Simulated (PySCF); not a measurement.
Gas-phase reaction: 2 GeH3 + 4 H + C2H2 (acetylene) → 2 CH3GeH3

Computed with PySCF and rigid-rotor harmonic-oscillator thermochemistry at 1 bar. † marks an energy on the PBE0/def2-TZVP geometry and frequencies; other levels use their own. CCSD(T) freezes the core. Open shells (unrestricted): GeH3 (multiplicity 2), H (multiplicity 2); the rest are closed-shell singlets. Ge: all electrons, no relativistic terms. GeH3: computed as isolated molecules; such fragments, hydroxides, amides, oligomers or adducts are transient or little studied in the gas. CCSD(T) isn't extrapolated to the basis-set limit; its ΔH°(298 K) is -1410.5 kJ in def2-SVP and -1467.7 kJ in def2-TZVPP. The harmonic model lacks anharmonicity and excited electronic states, which grow with temperature; levels with a mode under 35 cm⁻¹ are left out. Internal rotation in CH3GeH3 is treated as a harmonic vibration of one conformer, which makes the entropy rough.

ΔH° and ΔS° at 298 K: CCSD(T)/def2-SVP† -1411 kJ, -580 J/K; HF/def2-TZVP† -1165 kJ, -580 J/K; PBE/def2-SVP -1439 kJ, -579 J/K; r2SCAN/def2-TZVP† -1457 kJ, -580 J/K; ωB97X-V/def2-TZVP† -1493 kJ, -580 J/K.

Task: With the heat capacities included, give log10 K (1 bar) at 1200, 1400, 1800, 2000, 2500 K from CCSD(T)/def2-SVP†, HF/def2-TZVP†, PBE/def2-SVP, r2SCAN/def2-TZVP†, ωB97X-V/def2-TZVP†.

Result: 
| T (K) | CCSD(T)/def2-SVP† | HF/def2-TZVP† | PBE/def2-SVP | r2SCAN/def2-TZVP† | ωB97X-V/def2-TZVP† |
|---|---|---|---|---|---|
| 1200 | 29.6 | 18.9 | 30.9 | 31.6 | 33.2 |
| 1400 | 20.6 | 11.5 | 21.8 | 22.4 | 23.7 |
| 1800 | 8.8 | 1.6 | 9.7 | 10.1 | 11.1 |
| 2000 | 4.6 | -1.8 | 5.5 | 5.8 | 6.8 |
| 2500 | -2.8 | -8.0 | -2.1 | -1.9 | -1.1 |
